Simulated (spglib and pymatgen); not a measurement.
The cell below is in an arbitrary setting: basis, origin, orientation and order of atoms are not standard.

```
CELL_PARAMETERS angstrom
      0.45758     8.22005     5.65108
     -0.57766     0.36718     6.03009
      4.89786    -0.47426     3.55197
ATOMIC_POSITIONS crystal
  Er 0.90597 0.47053 0.84487
  O  0.73975 0.98603 0.67023
  O  0.07219 0.47895 0.49559
  O  0.73975 0.46211 0.19415
  O  0.35985 0.34998 0.17821
  O  0.07219 0.95503 0.01951
  O  0.45209 0.59108 0.51154
  O  0.73975 0.46211 0.67023
  O  0.07219 0.47895 0.01951
  Rb 0.71015 0.99968 0.17821
  Rb 0.10179 0.94138 0.51154
  Rb 0.40597 0.97053 0.84487
  V  0.14755 0.56228 0.17821
  V  0.66439 0.37878 0.51154
```

Problem. Determine the space group and list the independent atoms.

Solution. Trigonal, point group -3m, Pearson symbol hP14; the primitive cell holds 14 atoms. Sites, in one of the equivalent choices of origin:

Space group P-3m1 (No. 164); a = b = 6.0688 Å, c = 7.9299 Å, α = β = 90.00°, γ = 120.00°

```
atom  site  symmetry       x       y       z
----  ----  --------  ------  ------  ------
Rb      2d       3m.  0.6667  0.3333  0.3042
Rb      1a      -3m.  0.0000  0.0000  0.0000
Er      1b      -3m.  0.0000  0.0000  0.5000
V       2d       3m.  0.3333  0.6667  0.2584
O       2d       3m.  0.3333  0.6667  0.0461
O       6i       .m.  0.1746  0.3493  0.3338
```

Coordinates from mp-1209331 of the Materials Project (computed, not measured). Worked out with spglib and pymatgen to 0.01 Å.
